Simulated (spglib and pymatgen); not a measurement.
Simulated powder pattern, Cu Kα, λ = 1.54184 Å (kinematic, ideal powder, no thermal factors, no anomalous dispersion; the 14 strongest lines at most, above 1 %, up to 2θ = 90°):

```tsv
2θ (°)	I/Imax (%)
24.47	72
34.88	100
43.07	23
50.15	18
56.57	31
62.54	38
73.65	12
78.95	16
84.16	17
89.31	9.8
```

Problem. To which candidate does the pattern belong?
A. TlI, Cmcm (No. 63), a = 4.6755 Å, b = 13.0882 Å, c = 5.2437 Å, α = β = γ = 90.00°
B. MgTl, Pm-3m (No. 221), a = b = c = 3.6378 Å, α = β = γ = 90.00°
C. TlBr, Cmcm (No. 63), a = 4.4195 Å, b = 12.4445 Å, c = 4.9718 Å, α = β = γ = 90.00°
D. Mg3Tl, P6₃/mmc (No. 194), a = b = 6.3140 Å, c = 5.1704 Å, α = β = 90.00°, γ = 120.00°

Solution. B, MgTl, Pm-3m (No. 221), a = b = c = 3.6378 Å, α = β = γ = 90.00°

Other candidates: TlBr, DFT-relaxed, Materials Project mp-568949; Mg3Tl, DFT-relaxed, Materials Project mp-864938; TlI, DFT-relaxed, Materials Project mp-22858.

Coordinates from mp-11498 of the Materials Project (computed, not measured). (spglib and pymatgen; tolerance 0.01 Å.)
